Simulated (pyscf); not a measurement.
7 gas-phase steps of one pattern: four-centre exchange on the singlet surface, Br–H + Ge–O or Cl–H + Ge–O or Cl–H + O–Si or F–H + Ge–O or F–H + O–Si broken and Br–Ge + H–O or Cl–Ge + H–O or Cl–Si + H–O or F–Ge + H–O or F–Si + H–O formed. Structures and frequencies: ωB97X-D3(BJ)/def2-SVP in PySCF. Electronic energies in kcal/mol, from the separated reactants; ΔE‡ and ΔE at ωB97M-D3(BJ)/def2-TZVP. Rows were drawn at random from the steps of this pattern with a verified saddle, stable references and no exit in the data more than 5 kcal/mol lower.

```csv
row,step,ΔE,ΔE‡
1,H₃Si–O–GeH₃ (SMILES [SiH3][O][GeH3]) + HBr (SMILES Br) → HO–SiH₃ (SMILES O[SiH3]) + H₃Ge–Br (SMILES [GeH3][Br]),-10.3,9.8
2,HCl (SMILES Cl) + HO–GeH₂–Cl (SMILES [OH][GeH2][Cl]) → Cl–GeH₂–Cl (SMILES [Cl][GeH2][Cl]) + H₂O (SMILES O),-8.6,13.4
3,HO–SiH₂–O–SiH₃ (SMILES O[SiH2]O[SiH3]) + HF (SMILES F) → HO–SiH₂–F (SMILES O[SiH2]F) + HO–SiH₃ (SMILES O[SiH3]),-6.8,?
4,HCl (SMILES Cl) + HO–GeH(Cl)–Cl (SMILES [OH][GeH]([Cl])[Cl]) → Cl–GeH(Cl)–Cl (SMILES [Cl][GeH]([Cl])[Cl]) + H₂O (SMILES O),-6.2,12.3
5,HF (SMILES F) + HO–GeH(F)–F (SMILES [OH][GeH]([F])[F]) → F–GeH(F)–F (SMILES [F][GeH]([F])[F]) + H₂O (SMILES O),-5.0,8.1
6,HO–SiH₂–O–SiH₃ (SMILES O[SiH2]O[SiH3]) + HCl (SMILES Cl) → H₃Si–O–SiH₂–Cl (SMILES [SiH3]O[SiH2]Cl) + H₂O (SMILES O),+1.0,17.4
7,HCl (SMILES Cl) + HO–SiH(Cl)–Cl (SMILES O[SiH](Cl)Cl) → Cl–SiH(Cl)–Cl (SMILES Cl[SiH](Cl)Cl) + H₂O (SMILES O),+4.2,21.3
```

Question: From a straight line through the complete rows, estimate the missing barrier and say how far the line can be trusted.

Answer: Over the 6 complete rows the means are -4.1 (ΔE) and 13.7 (ΔE‡); least squares gives b = 0.73 and a = 16.7 kcal/mol, with residuals of 2.5 kcal/mol (root mean square; largest 4.9, row 5). For row 3: 16.7 + 0.73 × (-6.8) = 11.7 kcal/mol. The computed barrier is 15.5 kcal/mol, 3.8 over the line. The scatter is large against the spread of the barriers, so the line says little here. Each barrier is that of the saddle found. Elements up to Kr have no core potential and no relativistic terms here.
